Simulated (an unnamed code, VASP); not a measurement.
# Cross-check of W3C2Cl2 between VASP and the unnamed code

Wanted: the spread between two codes on one cell, functional and k mesh. Of the first pair: The structure shown is the start of the unnamed-code relaxation below; VASP solves that cell, so the two are compared at the walk's first step.

Method: plane waves, with VASP 6.6.1 beside it; PBE, in the unnamed code.

### 1. The structure

The cell holds 7 atoms: 2 Cl, 3 W and 2 C. Cell: a = 2.930 Å, b = 2.930 Å, c = 23.200 Å, α = 90.0°, β = 90.0°, γ = 120.0°. It derives from W3C2. Kind MXene sheet; termination Cl; lattice typed, then relaxed in the plane. Vacuum lies along c.

### 2. The unnamed code: relaxation, PBE

The unnamed code runs on its default PAW (the set named soft_2) files.

The two programs are compared at the cell with which this relaxation starts, whose forces are those of its first step.

The input, input.yaml:

```yaml
crystal:
  lattice:
    - [2.93, 0.0, 0.0]
    - [-1.465, 2.5374544331, 0.0]
    - [0.0, 0.0, 23.2]
  atoms:
    - { symbol: Cl, position: [0.666666667, 0.333333333, 0.676724138] }
    - { symbol: W, position: [0.333333333, 0.666666667, 0.603448276], spin: -0.6 }
    - { symbol: C, position: [0.0, 0.0, 0.551724138] }
    - { symbol: W, position: [0.666666667, 0.333333333, 0.5], spin: -0.6 }
    - { symbol: C, position: [0.333333333, 0.666666667, 0.448275862] }
    - { symbol: W, position: [0.0, 0.0, 0.396551724], spin: -0.6 }
    - { symbol: Cl, position: [0.666666667, 0.333333333, 0.323275862] }
magnetization:
  spin_polarized: true
kpoints:
  mp_grid: { grid: [12, 12, 1] }
scf:
  occupations: { method: fermi_dirac, width: 0.05 }
  n_extra_bands: 8
hamiltonian:
  xc: pbe
  pseudopotentials: { kind: paw }
output:
  forces: true
  write_potential: true
  volumetric_format: []
relax:
  f_tol: 0.03
  max_steps: 45
  cell: { fix: [c, alpha, beta] }
```

On the command line:

```bash
$ dft run input.yaml --threads 8 --pin off --max-ram 12288MiB --backend cpu --events-out ev --progress --plain --runs-dir out
```

Numbers of over 12 decimals in the logs are rounded to 6 here.

Output:

```text
scf.n_extra_bands = 8 over 32 filled bands (N_el = 64.0): the run solves 40 bands
Engine: dft, aarch64-unknown-linux-gnu
Pseudopotentials: kind: paw
Pseudopotential: Cl, paw, valence charge 7, recommended cutoff 420 eV (normal), Cl.paw
Pseudopotential: W, paw, valence charge 14, recommended cutoff 420 eV (normal), W.paw
Pseudopotential: C, paw, valence charge 4, recommended cutoff 420 eV (normal), C.paw
Functional definition: PBE
  parameter kappa = 0.804
  parameter beta = 0.066725
  exchange = pbe_x(kappa = kappa, mu = beta*pi^2/3)
  correlation = pbe_c(beta = beta)
Crystal: 7 atoms, lattice volume = 172.486 Å³
Basis set: ecut = 420 eV, 3341 PW (Γ), exchange–correlation on 40×40×320 points (8 copies of the dense FFT grid, shifted against one another)
Bands: 40, of which v1, the nominal top of the filled ones, is band 32 counted from 1 (31 counted from 0)
Symmetry: 12 space group operations
Space group: P-3m1 (ITA 164), of the structure as read, at distance tolerance 5.6e-5 Å
Magnetic group: BNS 164.85 (UNI 1315), of the structure as read, at distance tolerance 5.6e-5 Å
k-points: 19 of 144
Non-local potential: Cl, projectors of the file, l = 0: 2, l = 1: 2, l = 2: 2
Non-local potential: W, projectors of the file, l = 0: 3, l = 1: 2, l = 2: 2, l = 3: 1
Non-local potential: C, projectors of the file, l = 0: 2, l = 1: 2, l = 2: 1
PAW form: soft (Blöchl's): semilocal exchange-correlation on the pseudo side does not see the compensation charge
PAW one-centre angular grid: Cl, 110 points (default); XC on 64 Gauss nodes
PAW one-centre angular grid: W, 590 points (default); XC on 64 Gauss nodes
PAW one-centre angular grid: C, 110 points (default); XC on 64 Gauss nodes
Initial density: superposition of atomic densities (neutral atoms: chi_scale 0, normalization atom)
Starting moments: Σ|m| = 1.8 μB on 3 of 7 sites
Initial wavefunctions: pseudopotential atomic-orbital guess
Functional: x = pbe(κ = 0.804, μ = 0.219515), c = pbe(β = 0.066725)
SCF iter   1: F=—  HF=-33819.096853 eV  |F-HF|=—  |Δ(HF+E_count)|=         —  Δρ=4.61e-2 (↑4.40e-2 ↓4.61e-2)  dr2=4.08e1  dr2_m=7.02e-2  M=-0.730 μB ∫|m|=0.780 μB  β_m=0.30  ethr=3.10e-3  ⟨swp⟩=11.2  Hψ=8917  notcnv=0
Mixer restart at iter 1: flushing history
preconditioner: auto → LDOS  [metal: Δε(μ)=0.031 eV  Ē_g=10.438 eV  σ=0.050 eV  W_gap=0.15  n_scr=16 (ndim 8)  ℏωp=17.9 eV  f_vac=0.515  D(μ)=2.93/eV (n_scr^D=12)]
spin=Collinear: LDOS preconditioning applied to the charge; magnetization (m = ρ↑ − ρ↓) channel mixes plain (no charge-response kernel on spin).
SCF iter   2: F=—  HF=-33814.887400 eV  |F-HF|=—  |Δ(HF+E_count)|=    4.21e0  Δρ=2.78e-2 (↑2.63e-2 ↓2.78e-2)  dr2=1.45e1  dr2_m=4.31e-2  M=-0.644 μB ∫|m|=0.688 μB  β_m=0.52  ethr=3.10e-3  ⟨swp⟩=3.2  Hψ=3028  notcnv=0  defer=37
SCF iter   3: F=—  HF=-33812.746541 eV  |F-HF|=—  |Δ(HF+E_count)|=    2.14e0  Δρ=4.51e-3 (↑4.45e-3 ↓4.51e-3)  dr2=4.87e-2  dr2_m=9.71e-3  M=-0.385 μB ∫|m|=0.427 μB  β_m=0.62  ethr=3.10e-3  ⟨swp⟩=4.7  Hψ=4078  notcnv=0  defer=40
SCF iter   4: F=—  HF=-33812.846015 eV  |F-HF|=—  |Δ(HF+E_count)|=         —  Δρ=3.27e-3 (↑2.43e-3 ↓3.27e-3)  dr2=1.15e-2  dr2_m=1.09e-2  M=-0.078 μB ∫|m|=0.112 μB  β_m=0.62  ethr=7.61e-5  ⟨swp⟩=3.3  Hψ=3395  notcnv=0  defer=38
SCF iter   5: F=—  HF=-33812.844637 eV  |F-HF|=—  |Δ(HF+E_count)|=   1.38e-3  Δρ=1.39e-3 (↑1.10e-3 ↓1.39e-3)  dr2=3.15e-3  dr2_m=2.24e-3  M=-0.039 μB ∫|m|=0.059 μB  β_m=0.81  ethr=1.79e-5  ⟨swp⟩=3.1  Hψ=3083  notcnv=0  defer=38
SCF iter   6: F=—  HF=-33812.844657 eV  |F-HF|=—  |Δ(HF+E_count)|=   1.99e-5  Δρ=3.29e-4 (↑3.29e-4 ↓3.24e-4)  dr2=4.74e-4  dr2_m=9.98e-5  M=-0.009 μB ∫|m|=0.014 μB  β_m=0.70  ethr=4.93e-6  ⟨swp⟩=2.3  Hψ=2712  notcnv=0  defer=38
SCF iter   7: F=—  HF=-33812.844511 eV  |F-HF|=—  |Δ(HF+E_count)|=   1.46e-4  Δρ=9.24e-5 (↑9.24e-5 ↓8.78e-5)  dr2=9.66e-6  dr2_m=1.04e-5  M=-0.003 μB ∫|m|=0.006 μB  β_m=0.83  ethr=7.41e-7  ⟨swp⟩=3.0  Hψ=3100  notcnv=0  defer=38
SCF iter   8: F=—  HF=-33812.844524 eV  |F-HF|=—  |Δ(HF+E_count)|=   1.26e-5  Δρ=2.65e-5 (↑2.15e-5 ↓2.65e-5)  dr2=2.95e-6  dr2_m=6.64e-7  M=-0.001 μB ∫|m|=0.001 μB  β_m=0.87  ethr=1.51e-8  ⟨swp⟩=2.7  Hψ=3207  notcnv=0  defer=38
SCF iter   9: F=—  HF=-33812.844524 eV  |F-HF|=—  |Δ(HF+E_count)|=   2.77e-7  Δρ=4.39e-6 (↑4.39e-6 ↓4.36e-6)  dr2=7.97e-8  dr2_m=1.65e-8  M=-0.000 μB ∫|m|=0.000 μB  β_m=0.84  ethr=4.61e-9  ⟨swp⟩=3.1  Hψ=3059  notcnv=0  defer=38
SCF iter  10: F=—  HF=-33812.844524 eV  |F-HF|=—  |Δ(HF+E_count)|=   7.49e-9  Δρ=1.09e-6 (↑9.80e-7 ↓1.09e-6)  dr2=2.66e-9  dr2_m=1.14e-9  M=0.000 μB ∫|m|=0.000 μB  β_m=0.85  ethr=1.25e-10  ⟨swp⟩=2.8  Hψ=3175  notcnv=0  defer=38
SCF iter  11: F=—  HF=-33812.844524 eV  |F-HF|=—  |Δ(HF+E_count)|=   6.64e-9  Δρ=3.48e-7 (↑3.48e-7 ↓2.67e-7)  dr2=3.72e-10  dr2_m=6.87e-11  M=0.000 μB ∫|m|=0.000 μB  β_m=0.80  ethr=4.15e-12  ⟨swp⟩=3.2  Hψ=3527  notcnv=0  defer=38
[...]
spin=Collinear: LDOS preconditioning applied to the charge; magnetization (m = ρ↑ − ρ↓) channel mixes plain (no charge-response kernel on spin).
SCF iter   2: F=—  HF=-33815.285695 eV  |F-HF|=—  |Δ(HF+E_count)|=   6.16e-5  Δρ=3.24e-6 (↑3.24e-6 ↓3.24e-6)  dr2=3.63e-9  dr2_m=7.82e-12  M=0.000 μB ∫|m|=0.000 μB  β_m=0.58  ethr=3.03e-11  ⟨swp⟩=4.4  Hψ=4594  notcnv=0
SCF iter   3: F=—  HF=-33815.285716 eV  |F-HF|=—  |Δ(HF+E_count)|=   2.08e-5  Δρ=1.36e-6 (↑1.36e-6 ↓1.36e-6)  dr2=7.30e-10  dr2_m=2.93e-12  M=0.000 μB ∫|m|=0.000 μB  β_m=0.73  ethr=5.68e-12  ⟨swp⟩=3.6  Hψ=3054  notcnv=0
SCF iter   4: F=—  HF=-33815.285723 eV  |F-HF|=—  |Δ(HF+E_count)|=   6.73e-6  Δρ=8.73e-8 (↑7.82e-8 ↓8.73e-8)  dr2=6.50e-11  dr2_m=3.37e-13  M=0.000 μB ∫|m|=0.000 μB  β_m=0.74  ethr=1.14e-12  ⟨swp⟩=4.2  Hψ=3121  notcnv=0
SCF iter   5: F=-33815.285723 eV  HF=-33815.285723 eV  |F-HF|=1.46e-11  |Δ(HF+E_count)|=   8.22e-8  Δρ=2.01e-8 (↑1.80e-8 ↓2.01e-8)  dr2=4.55e-12  dr2_m=4.72e-14  M=0.000 μB ∫|m|=0.000 μB  ethr=1.00e-12  ⟨swp⟩=9.7  Hψ=9599  notcnv=0
the starting moments were not kept: the SCF closed with an absolute magnetisation of 6.5e-7 μB, where they sum to 1.8 μB in size (3 sites). That is at most 0.1 of that sum. Measured as dr2_m measures the in/out step, that magnetisation stands 3.0e-14 eV from none, at or under the dr2_threshold of 7.0e-11 eV: it is no larger than a step whose dr2_m would equal this threshold.
SCF 9 converged in 5 iterations: F = -33815.285723 eV  dr2 = 4.55e-12
relax step   9: F+E_penalty+E_count = -33815.28572259 eV  Δ(F+E_penalty+E_count) = -1.194e-4 eV  max|allowed force component| = 2.153e-3 eV/Å  Δτ_max = 0.0000 Å  P = +0.008 GPa  Ω = 197.203 Å³  fix = [c, alpha, beta]  reactions: c -0.001 GPa  stress off target by 1.16e-2 GPa on what of the cell is left free  SCF on the basis re-selected at this cell (its energy is not comparable with the rows above)  (5 SCF iters)
basis re-selected at this cell: Δ(F+E_penalty+E_count) = -1.194e-4 eV, ΔP = +0.000 GPa vs the last step (what re-selecting the basis moved, of the pressure what is left beyond the Pulay correction that the steps carried, after the strain that the cell walked since its last selection, with what the two solves' SCF thresholds leave and, on support functions, any second-order correction that the steps lacked; it is no m [...]
WARN: The output density's exchange-correlation potential varies sharply where the density is thin. Do not read a vacuum level from v_tot or v_xc, or from such a field of the output density. On a cell that repeats whose density bears no net charge and no dipole along the vacuum's axis use v_es (v_loc + v_h of the components); under efield.dipole_correction with no amplitude use v_es + v_field, which holds any externa [...]
SCF converged after 5 iterations
Magnetization: 0.0000 μB (32.0000 up, 32.0000 down)
Absolute magnetization: 0.0000 μB (∫|ρ↑−ρ↓|, with the PAW one-centre terms)
Spin contamination: 0.0000 ħ² per cell (⟨S²⟩ above its minimum at these occupations)
Per-site moments (μB) at R_I (Å): [(7.923627411726679e-9, 1.086645), (1.1394693937170012e-7, 0.874869), (-5.736079271179298e-8, 0.874869), (-3.6817778574509967e-9, 0.911440), (-5.736079257326813e-8, 0.874869), (1.1394693922679512e-7, 0.874869), (7.923627579351159e-9, 1.086645)]
Free energy (F): -33815.285723 eV
Harris-Foulkes:  -33815.285723 eV  (|F-HF|=1.46e-11)
Internal energy: -33815.259899 eV  (E = F + TS)
E sigma→0 (E₀):  -33815.272811 eV
Entropy (-TS):   -0.025824 eV (-3.689 meV/atom)
Fermi energy:    5.566219 eV
--- Per-component energies (eV) ---
  E_band       = -1073.019308
  E_kinetic    = 1858.537560
  E_local      = -64968.188651  (includes V_loc(G=0)·N_el)
  E_nonlocal   = 112.471528
  E_hartree    = 31694.069226
  E_xc         = -1112.606399
  E_vxc        = -1081.729065  (∫ρ·V_xc dr)
  E_paw        = -27204.337131  (= ΣΔE_a)
  E_vpaw       = -382.248945  (= ΣTr[D̂ρ^β])
  E_aug_tail   = 0.000007  (compensation charges beyond the density's cutoff)
  E_ewald      = 25804.793961
  E_smearing   = -0.025824  (= −TS)
  E_closure    = -0.000000  (closes the sum)
  Σ components = -33815.285723   (vs F -33815.285723, Δ=0.00e0)
--- Forces (eV/Å), atoms counted from 1 ---
  atom   1  Cl    -0.00000000    -0.00000000     0.00114423
  atom   2  W      0.00000000    -0.00000000    -0.00215341
  atom   3  C      0.00000000     0.00000000     0.00007516
  atom   4  W     -0.00000000    -0.00000000     0.00000000
  atom   5  C      0.00000000    -0.00000000    -0.00007516
  atom   6  W     -0.00000000     0.00000000     0.00215341
  atom   7  Cl    -0.00000000     0.00000000    -0.00114423
  max |Σ_I F_I| component: 1.85e-17 eV/Å
--- Stress (GPa, compression-positive) ---
        0.011620       0.000000       0.000000
        0.000000       0.011620       0.000000
        0.000000       0.000000      -0.000518
  P = ⅓ Tr σ = 0.0076 GPa (0.076 kbar)
--- Band table (eV; the first three rows and the last of 38) ---
  k-point 0 ↑: bands = [... 28 lower, 3.1699, 3.1699, 3.2947, 4.9899, 4.9899, 5.3681, 5.3681, 6.1991, ... 4 higher]
  k-point 1 ↑: bands = [... 28 lower, 2.9432, 3.4640, 3.6327, 4.8958, 5.0936, 5.2435, 5.5022, 6.3360, ... 4 higher]
  k-point 2 ↑: bands = [... 28 lower, 2.4452, 3.8899, 4.0074, 4.6235, 5.2156, 5.3099, 5.8132, 6.5207, ... 4 higher]
  k-point 18 ↓: bands = [... 28 lower, 4.5173, 4.5173, 4.5572, 5.3606, 5.9377, 5.9377, 6.7356, 7.5184, ... 4 higher]
--- Relaxed structure (7 steps of the walk, 7 accepted, 2 SCFs on fresh bases) ---
  F+E_penalty+E_count = -33815.28572259 eV   max|allowed force component| = 2.153e-3 eV/Å   (the final SCF, on the basis selected at the relaxed cell)
  cell:  # Å, volume = 197.2029 Å³
    - [3.132906, 0.0, 0]
    - [-1.566453, 2.713176, 0]
    - [0, 0, 23.2]
  atoms:
    - { symbol: Cl, position: [0.666667, 0.333333, 0.684985] }
    - { symbol: W, position: [0.333333, 0.666667, 0.602435] }
    - { symbol: C, position: [1.3827673677374668e-17, -2.907726968487035e-17, 0.554699] }
    - { symbol: W, position: [0.666667, 0.333333, 0.5] }
    - { symbol: C, position: [0.333333, 0.666667, 0.445301] }
    - { symbol: W, position: [1.2677832066104065e-17, -2.907726968487034e-17, 0.397565] }
    - { symbol: Cl, position: [0.666667, 0.333333, 0.315015] }
```

The job ended after 57 s (8 threads of Arm Neoverse N1, shared host; peak memory 0.94 GiB).

Reading the cycles: dr2 is the Hartree energy of the density residual (eV), the measure of convergence; HF is the Harris–Foulkes estimate of the energy, which meets the free energy F at convergence.

(Continued in part 2 of 2.)

[Lines on the potential files, build, host, timing and source positions are cut from VASP's logs without a mark.]

[Logs are printed without paths, hosts, clocks, repeated set-up lines and the standing remarks that a program may print on its own settings, such as how far it seeks lower states.]

[Hosts, paths, dates, database ids (printed as entryN), source tags and the programs' standing remarks are cut or masked in the printed files.]

[VASP runs that did not converge can be left out without a line of their own.]
